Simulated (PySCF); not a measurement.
Gas-phase reaction: Sn2O2 + 4 ClO = 2 SnCl2 + 6 O

Computed with PySCF and rigid-rotor harmonic-oscillator thermochemistry at 1 bar. † marks an energy on the PBE0/def2-TZVP geometry and frequencies; other levels use their own. Open shells (unrestricted): ClO (multiplicity 2, electronic degeneracy 4), O (multiplicity 3, electronic degeneracy 9); the rest are closed-shell singlets. Spin-orbit splitting is ignored; it lowers the true energy and changes the entropy of ClO, O. B3LYP is the form with VWN-RPA correlation. Sn: scalar-relativistic def2 core potential, no spin-orbit coupling. Sn2O2: computed as isolated molecules; such fragments, hydroxides, amides, oligomers or adducts are transient or little studied in the gas. The harmonic model lacks anharmonicity and excited electronic states, which grow with temperature; levels with a mode under 35 cm⁻¹ are left out. Soft modes under 120 cm⁻¹ make the harmonic entropy rough for SnCl2.

```
level               ΔE electronic, kJ  ΔH°(298 K), kJ  ΔS°(298 K), J/K  ΔG°(1600 K), kJ
------------------  -----------------  --------------  ---------------  ---------------
B3LYP/def2-TZVP†                  935             922              362              308
BLYP/def2-TZVP†                  1115            1102              362              488
M06-2X/def2-TZVP†                 896             882              362              269
PBE/def2-SVP                     1090            1079              357              477
PBE/def2-TZVP†                   1200            1187              362              574
PBE0/def2-QZVP†                   932             918              362              305
PBE0/def2-SVP†                    768             755              362              141
PBE0/def2-TZVP                    913             900              362              287
r2SCAN/def2-TZVP†                 989             976              362              362
LDA/def2-TZVP†                   1625            1612              362              998
ωB97M-V/def2-TZVP†                928             915              362              301
```
ΔH° is lowest at PBE0/def2-SVP† and highest at LDA/def2-TZVP†. No reference value is set beside these.
